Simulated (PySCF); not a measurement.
dichlorodifluoromethane (CCl2F2), singlet, at a GFN2-xTB geometry. Base run: DF-M062X/6-31G* (PySCF).

Input for PySCF:
```python
from pyscf import gto, scf, dft

mol = gto.M(
    atom='''
F    -0.07568153   -1.18441871   -1.00793111
C    -0.02772612   -0.33888056    0.01794289
F    -0.10865886   -1.06866927    1.12722657
Cl   -1.40522901    0.77404077   -0.06366532
Cl    1.51260667    0.53837542   -0.00582389
''',
    basis='6-31g*',
    verbose=3,
)

mf = dft.RKS(mol)
mf.xc = 'm062x'
mf = mf.density_fit(auxbasis='def2-universal-jkfit')
mf.kernel()
```

The base run was repeated with changes; each row names its change, and settings that it needs were set with it.

```
change                 basis functions       E (Eh)   HOMO (eV)  HOMO-LUMO gap (eV)  dipole (D)  core-seconds (rough)
---------------------  ---------------  -----------  ----------  ------------------  ----------  --------------------
base                                78  -1158.01001      -10.77               11.05        0.24                     6
basis = STO-3G                      33  -1144.84308       -8.99               12.38        1.36                     3
basis = LANL2DZ                     43   -267.47247      -11.17               11.05        0.64                     3
basis = 3-21G               (withheld)   (withheld)  (withheld)          (withheld)  (withheld)                     4
basis = def2-SVP                    78   (withheld)  (withheld)          (withheld)        0.46                     6
basis = pcseg-1                     78  -1157.98916      -11.02               11.03        0.52                     8
basis = 6-31+G*                     98  -1158.02728      -10.95               10.78        0.50                     7
basis = 6-311G**                   106  -1158.15567      -10.97               11.04        0.47                     8
basis = aug-cc-pVDZ                123  -1158.11297      -10.86               10.72        0.47                    10
basis = 6-311++G**                 126  -1158.16829      -10.97               10.83        0.59                     9
basis = 6-311+G(2d,p)       (withheld)   (withheld)  (withheld)          (withheld)  (withheld)                    10
basis = cc-pVTZ                    158  -1158.21012      -10.86               11.11        0.46                    20
basis = aug-cc-pVTZ         (withheld)   (withheld)  (withheld)          (withheld)  (withheld)                    20
```

Complete the blanks.


- basis = 3-21G, basis functions: 53
- basis = 3-21G, E (Eh): -1152.29540
- basis = 3-21G, HOMO (eV): -11.01
- basis = 3-21G, HOMO-LUMO gap (eV): 11.07
- basis = 3-21G, dipole (D): 0.20
- basis = def2-SVP, E (Eh): -1157.60048
- basis = def2-SVP, HOMO (eV): -10.74
- basis = def2-SVP, HOMO-LUMO gap (eV): 11.64
- basis = 6-311+G(2d,p), basis functions: 151
- basis = 6-311+G(2d,p), E (Eh): -1158.17763
- basis = 6-311+G(2d,p), HOMO (eV): -10.90
- basis = 6-311+G(2d,p), HOMO-LUMO gap (eV): 10.71
- basis = 6-311+G(2d,p), dipole (D): 0.58
- basis = aug-cc-pVTZ, basis functions: 238
- basis = aug-cc-pVTZ, E (Eh): -1158.21544
- basis = aug-cc-pVTZ, HOMO (eV): -10.91
- basis = aug-cc-pVTZ, HOMO-LUMO gap (eV): 10.75
- basis = aug-cc-pVTZ, dipole (D): 0.53

Totals compare only among sets that treat the same electrons; sets with core potentials leave the core out.
